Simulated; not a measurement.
Unnamed-code run on Rb2NaCrF6 (Fm-3m, 10 atoms in the cell): self-consistent single point.

Method: PBEsol, default PAW files made with PBE (plane waves; the unnamed code).

```
Rb2NaCrF6
1.0
    0.00000     4.31313     4.31313
    4.31313     0.00000     4.31313
    4.31313     4.31313     0.00000
Rb Na Cr F
2 1 1 6
Direct
  0.75000   0.75000   0.75000
  0.25000   0.25000   0.25000
  0.50000   0.50000   0.50000
  0.00000   0.00000   0.00000
  0.77183   0.22817   0.77183
  0.22817   0.77183   0.22817
  0.77183   0.22817   0.22817
  0.22817   0.77183   0.77183
  0.77183   0.77183   0.22817
  0.22817   0.22817   0.77183
```
Moments meant for the start (each program seeds them in its own way; μB, in the order of the atoms Rb Rb Na Cr F F F F F F): 0.0 0.0 0.0 3.0 0.0 0.0 0.0 0.0 0.0 0.0.

Reference input (self-consistent single point, DFT, HSE06, plane waves, default PAW files made with PBE): basis.ecutwfc = 420 eV; kpoints.mp_grid.grid = 3 3 3; hamiltonian.xc = hse06; hamiltonian.pseudopotentials = {kind: paw} (the program's default PAW files); magnetization.spin_polarized = true; scf.occupations.method = fermi_dirac; scf.occupations.width = 0.02 eV. This run's input differs from it in these lines:

Input for the unnamed code:
```diff
@@ -21,3 +21,3 @@
 hamiltonian:
-  xc: hse06
+  xc: pbesol
   pseudopotentials: { kind: paw }
```

The program printed (abridged):

```
SCF iter   1: F=—  HF=-16083.068283 eV  |F-HF|=—  |Δ(HF+E_count)|=         —  Δρ=9.19e-2 (↑9.19e-2 ↓7.89e-2)  dr2=3.60e1  dr2_m=5.96e-1  M=3.000 μB ∫|m|=3.324 μB  β_m=0.30  ethr=3.10e-3  ⟨swp⟩=7.9  Hψ=1699  notcnv=0
Mixer restart at iter 1: flushing history
all-band conjugate gradients solve this SCF's bands
preconditioner: auto → Resta (q_TF=auto, 2.444 Å⁻¹)
   [... lines left out ...]
SCF iter  11: F=—  HF=-16072.957836 eV  |F-HF|=—  |Δ(HF+E_count)|=   1.77e-8  Δρ=1.47e-6 (↑1.47e-6 ↓1.23e-6)  dr2=2.21e-8  dr2_m=9.70e-11  M=3.000 μB ∫|m|=3.179 μB  β_m=0.97  ethr=3.72e-10  ⟨swp⟩=2.5  Hψ=659  notcnv=0  defer=39
SCF iter  12: F=-16072.957836 eV  HF=-16072.957836 eV  |F-HF|=2.67e-10  |Δ(HF+E_count)|=  1.84e-10  Δρ=3.12e-7 (↑3.12e-7 ↓2.46e-7)  dr2=5.67e-10  dr2_m=5.34e-12  M=3.000 μB ∫|m|=3.179 μB  ethr=2.66e-11  ⟨swp⟩=11.1  Hψ=1875  notcnv=0
SCF 1 converged in 12 iterations: F = -16072.957836 eV  dr2 = 5.67e-10
Magnetization: 3.0000 μB (43.0000 up, 40.0000 down)
Absolute magnetization: 3.1899 μB (∫|ρ↑−ρ↓|, with the PAW one-centre terms)
Spin contamination: 0.0167 ħ² per cell (⟨S²⟩ above its minimum at these occupations)
Per-site moments (μB) at R_I (Å): [(0.0003448880279269518, 1.2604559675814389), (0.00034488802792686976, 1.2604559675814389), (-0.0011047197422911252, 0.96726123125775), (2.410510881494301, 0.8119044812422498), (0.012718881134623865, [...]
Free energy (F): -16072.957836 eV
Internal energy: -16072.957836 eV  (E = F + TS)
E sigma→0 (E₀):  -16072.957836 eV
Fermi energy:    5.632548 eV
--- Forces (eV/Å), atoms counted from 1 ---
  atom   1  Rb     0.00000000    -0.00000000     0.00000000
  atom   2  Rb     0.00000000    -0.00000000     0.00000000
   [... lines left out ...]
  atom  10  F      0.00000000     0.00000000    -0.64249011
--- Stress (GPa, compression-positive) ---
       -4.715958       0.000000      -0.000000
        0.000000      -4.715958       0.000000
        0.000000       0.000000      -4.715958
  P = ⅓ Tr σ = -4.7160 GPa (-47.160 kbar)
  The stress holds the Pulay correction. Without it, at fixed plane waves, as pw.x and ABINIT print it: P = -5.2131 GPa
```

The run converged in 12 iterations. 

The starting cell comes from a database of computed structures (which also holds hypothetical and non-ambient phases and stackings), without a prior relaxation at this level. Its lattice was rescaled by a random factor within 2.5 % of one. With one magnetic atom in the cell only a parallel order is possible. With a pressure of about -5 GPa the cell is away from its equilibrium volume at this level. The unnamed code's pressure includes its estimate of the finite-basis (Pulay) stress.
